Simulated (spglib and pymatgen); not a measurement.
# NaSr2(SnAs)6 in C2/m

Space group C2/m (No. 12); a = 7.2459 Å, b = 12.5491 Å, c = 9.5213 Å, α = γ = 90.00°, β = 104.76°

```json
[
 {"atom": "Na", "site": "2a", "symmetry": "2/m", "x": "0.0000", "y": "0.0000", "z": "0.0000"},
 {"atom": "Sr", "site": "4g", "symmetry": "2", "x": "0.0000", "y": "0.3335", "z": "0.0000"},
 {"atom": "Sn", "site": "8j", "symmetry": "1", "x": "0.2916", "y": "0.1670", "z": "0.3729"},
 {"atom": "Sn", "site": "4i", "symmetry": "m", "x": "0.2103", "y": "0.0000", "z": "0.6271"},
 {"atom": "As", "site": "4i", "symmetry": "m", "x": "0.4060", "y": "0.0000", "z": "0.2223"},
 {"atom": "As", "site": "8j", "symmetry": "1", "x": "0.4081", "y": "0.3341", "z": "0.2225"}
]
```

### Question
How many optical modes are there at Γ, of which symmetry, and which show in IR and Raman spectra?

### Answer
Point group 2/m, 15 atoms in the primitive cell, 45 modes. Γ = 11Ag + 10Bg + 10Au + 14Bu. Acoustic: Au + 2Bu. IR active: 9Au + 12Bu. Raman active: 11Ag + 10Bg. Silent: none. (Labels as in phonopy's character tables, standard setting.)

The structure is the DFT-relaxed one (GGA, GGA+U or r2SCAN) of Materials Project entry mp-1220888. (spglib and pymatgen; tolerance 0.01 Å.)
